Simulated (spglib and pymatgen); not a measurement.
```cif
data_Cu8P4Pd8
_chemical_formula_sum 'Cu8 P4 Pd8'
_space_group_name_H-M_alt 'Ccc2'
_space_group_IT_number 37
_space_group_name_Hall 'C 2 -2c'
_cell_length_a 6.89861
_cell_length_b 7.20197
_cell_length_c 5.46239
_cell_angle_alpha 90.000
_cell_angle_beta 90.000
_cell_angle_gamma 90.000
loop_
_atom_site_label
_atom_site_type_symbol
_atom_site_symmetry_multiplicity
_atom_site_Wyckoff_symbol
_atom_site_fract_x
_atom_site_fract_y
_atom_site_fract_z
_atom_site_occupancy
Cu1 Cu 8 d 0.04796 0.19520 0.33669 1
P1 P 4 c 0.25000 0.25000 0.00542 1
Pd1 Pd 8 d 0.20232 0.55237 0.16060 1
```

Q: Compute the powder pattern for Cu Kα radiation (λ = 1.54184 Å).

A: Simulated powder pattern, Cu Kα, λ = 1.54184 Å (kinematic, ideal powder, no thermal factors, no anomalous dispersion; the 30 strongest lines at most, above 1 %, up to 2θ = 90°):

| 2θ (°) | d (Å) | I/Imax (%) | hkl |
|---|---|---|---|
| 24.18 | 3.681 | 13 | (111) |
| 25.83 | 3.449 | 25 | (200) |
| 32.79 | 2.731 | 31 | (002) |
| 36.06 | 2.491 | 85 | (220) |
| 37.56 | 2.395 | 34 | (112) |
| 39.76 | 2.267 | 35 | (130) |
| 39.77 | 2.266 | 37 | (221) |
| 41.21 | 2.191 | 52 | (310) |
| 41.50 | 2.176 | 91 | (022) |
| 42.20 | 2.141 | 94 | (202) |
| 43.20 | 2.094 | 100 | (131) |
| 44.56 | 2.033 | 43 | (311) |
| 49.53 | 1.840 | 32 | (222) |
| 52.45 | 1.745 | 13 | (132) |
| 53.59 | 1.710 | 23 | (113) |
| 53.63 | 1.709 | 27 | (312) |
| 58.05 | 1.589 | 16 | (331) |
| 62.04 | 1.496 | 10 | (421) |
| 65.78 | 1.420 | 10 | (133) |
| 65.82 | 1.419 | 15 | (332) |
| 68.76 | 1.365 | 22 | (151) |
| 69.35 | 1.355 | 12 | (510) |
| 74.28 | 1.277 | 13 | (024) |
| 74.77 | 1.270 | 12 | (204) |
| 78.82 | 1.214 | 30 | (441) |
| 78.85 | 1.214 | 17 | (512) |
| 79.93 | 1.200 | 14 | (243) |
| 80.15 | 1.197 | 11 | (224) |
| 81.36 | 1.183 | 15 | (423) |
| 87.50 | 1.115 | 17 | (153) |

The structure is the DFT-relaxed one (GGA, GGA+U or r2SCAN) of Materials Project entry mp-1001022. By spglib and pymatgen, symprec 0.01 Å.
